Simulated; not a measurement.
Spin states of [Ga(Me)2(NH3)]+, started from a rough xTB geometry. Each multiplicity (1, 3) was relaxed separately from this start (or a copy with other small noise):

```xyz
13

Ga    -0.0240     0.4891     0.1246
C      1.5210     1.1603    -1.0727
H      2.4254     0.5125    -0.8486
H      1.7887     2.1754    -0.7827
H      1.2922     1.0781    -2.0679
C     -1.4803     0.6221     1.4689
H     -2.1702    -0.2732     1.3836
H     -2.0716     1.5209     1.2874
H     -1.1011     0.6593     2.4849
N     -0.0288    -1.7070    -0.4100
H     -0.6655    -1.8395    -1.2013
H     -0.3543    -2.3245     0.3502
H      0.8684    -2.0737    -0.7164
```

Charge 1. Energies are electronic, without zero-point terms. Only these multiplicities were tried. The multiplicity alone is fixed; the spatial state is the one that the search reached.

Task: What spin state does PBE/def2-TZVP (unrestricted) prefer here?

Result: Singlet < triplet. The singlet lies lowest; the triplet follows 66.6 kcal/mol above it.

```csv
state,ΔE (kcal/mol),<S²>,point group,bonding,Hessian
singlet,0.0,0.00,C1,"same bonds, planar with angles of 105°, 105° and 150°",minimum
triplet,66.6,2.01,Cs,"same bonds, pyramidal, angles summing to 297°",minimum
```

- singlet: distances Ga1–C2 1.943 Å, Ga1–C6 1.943 Å, Ga1–N10 2.148 Å; angles at Ga1 105, 105, 150°.
- triplet: distances Ga1–C2 2.164 Å, Ga1–C6 2.164 Å, Ga1–N10 2.191 Å; angles at Ga1 90, 103, 103°.
